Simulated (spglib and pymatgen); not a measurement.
```yaml
crystal:
  lattice:
    - [-4.23859, 4.23859, 7.28940]
    - [4.23859, -4.23859, 7.28940]
    - [4.23859, 4.23859, -7.28940]
  atoms:
    - { symbol: Ba, position: [0.65506, 0.15506, 0.81012] }
    - { symbol: Ba, position: [0.34494, 0.84494, 0.18988] }
    - { symbol: Ba, position: [0.15506, 0.34494, 0.50000] }
    - { symbol: Ba, position: [0.84494, 0.65506, 0.50000] }
    - { symbol: Ba, position: [0.75000, 0.75000, 0.00000] }
    - { symbol: Ba, position: [0.25000, 0.25000, 0.00000] }
    - { symbol: In, position: [0.75000, 0.25000, 0.50000] }
    - { symbol: In, position: [0.25000, 0.75000, 0.50000] }
    - { symbol: S, position: [0.01509, 0.51509, 0.81442] }
    - { symbol: S, position: [0.98491, 0.48491, 0.18558] }
    - { symbol: S, position: [0.51509, 0.70067, 0.50000] }
    - { symbol: S, position: [0.48491, 0.29933, 0.50000] }
    - { symbol: S, position: [0.70067, 0.20067, 0.18558] }
    - { symbol: S, position: [0.29933, 0.79933, 0.81442] }
    - { symbol: S, position: [0.20067, 0.01509, 0.50000] }
    - { symbol: S, position: [0.79933, 0.98491, 0.50000] }
    - { symbol: Cl, position: [0.00000, 0.00000, 0.00000] }
    - { symbol: Cl, position: [0.50000, 0.50000, 0.00000] }
```

Problem. Give it as an XYZ file.

Solution. 
```xyz
18
Lattice="-4.2386 4.2386 7.2894 4.2386 -4.2386 7.2894 4.2386 4.2386 -7.2894" Properties=species:S:1:pos:R:3 pbc="T T T"
Ba     1.3145     5.5531     0.0000
Ba     2.9241    -1.3145     7.2894
Ba     2.9241     1.3145     0.0000
Ba     1.3145     2.9241     7.2894
Ba     0.0000     0.0000    10.9341
Ba     0.0000     0.0000     3.6447
In     0.0000     4.2386     3.6447
In     4.2386     0.0000     3.6447
S      5.5713     1.3327    -2.0719
S     -1.3327     2.9059     9.3613
S      2.9059     1.3327     5.2175
S      1.3327     2.9059     2.0719
S     -1.3327     2.9059     5.2175
S      5.5713     1.3327     2.0719
S      1.3327     2.9059    -2.0719
S      2.9059     1.3327     9.3613
Cl     0.0000     0.0000     0.0000
Cl     0.0000     0.0000     7.2894
```

The structure is the DFT-relaxed one (GGA, GGA+U or r2SCAN) of Materials Project entry mp-1205371. Worked out with spglib and pymatgen to 0.01 Å.
